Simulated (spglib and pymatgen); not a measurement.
Space group P2₁/c (No. 14); a = 6.8071 Å, b = 8.8798 Å, c = 7.2144 Å, α = γ = 90.00°, β = 114.61°

```json
[
 {"atom": "Na", "site": "4e", "symmetry": "1", "x": "0.2424", "y": "0.5775", "z": "0.2333"},
 {"atom": "V", "site": "4e", "symmetry": "1", "x": "0.2557", "y": "0.2583", "z": "0.4828"},
 {"atom": "As", "site": "4e", "symmetry": "1", "x": "0.2490", "y": "0.9341", "z": "0.2477"},
 {"atom": "O", "site": "4e", "symmetry": "1", "x": "0.5678", "y": "0.3069", "z": "0.0936"},
 {"atom": "O", "site": "4e", "symmetry": "1", "x": "0.3645", "y": "0.0412", "z": "0.1197"},
 {"atom": "O", "site": "4e", "symmetry": "1", "x": "0.2482", "y": "0.3092", "z": "0.2492"},
 {"atom": "O", "site": "4e", "symmetry": "1", "x": "0.1521", "y": "0.0428", "z": "0.3906"},
 {"atom": "O", "site": "4e", "symmetry": "1", "x": "0.0524", "y": "0.8203", "z": "0.0772"}
]
```

Question: How many optical modes are there at Γ, of which symmetry, and which show in IR and Raman spectra?

Answer: Point group 2/m, 32 atoms in the primitive cell, 96 modes. Γ = 24Ag + 24Bg + 24Au + 24Bu. Acoustic: Au + 2Bu. IR active: 23Au + 22Bu. Raman active: 24Ag + 24Bg. Silent: none. (Labels as in phonopy's character tables, standard setting.)

The structure is the DFT-relaxed one (GGA, GGA+U or r2SCAN) of Materials Project entry mp-17507. Analysis: spglib and pymatgen, 0.01 Å.
